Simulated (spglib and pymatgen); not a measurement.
```
Eu(GaP)2
1.0
    9.24115     0.00000     0.00000
    0.00000     3.90233     0.00000
   -1.14072     0.00000    12.01211
Eu Ga P
4 8 8
Direct
  0.80440   0.00000   0.72050
  0.19560   0.00000   0.27950
  0.00000   0.50000   0.00000
  0.50000   0.50000   0.50000
  0.60460   0.50000   0.94390
  0.39540   0.50000   0.05610
  0.11210   0.50000   0.56490
  0.88790   0.50000   0.43510
  0.40240   0.00000   0.71970
  0.59760   0.00000   0.28030
  0.19620   0.00000   0.82700
  0.80380   0.00000   0.17300
  0.55770   0.50000   0.74330
  0.44230   0.50000   0.25670
  0.73590   0.00000   0.46380
  0.26410   0.00000   0.53620
  0.05480   0.50000   0.75960
  0.94520   0.50000   0.24040
  0.76060   0.00000   0.97330
  0.23940   0.00000   0.02670
```

Compute the reciprocal basis b1, b2, b3 (a_i·b_j = 2π δ_ij).

rows in 1/Å:
```
0.6799  0.0000  0.0646
0.0000  1.6101  0.0000
0.0000  0.0000  0.5231
```

Zone volume 0.5726 Å⁻³.

How many irreducible k-points remain of a Γ-centred 3×6×2 mesh, with time reversal?

16 of 36.

The structure is the DFT-relaxed one (GGA, GGA+U or r2SCAN) of Materials Project entry mp-1226022. Analysis: spglib and pymatgen, 0.01 Å.
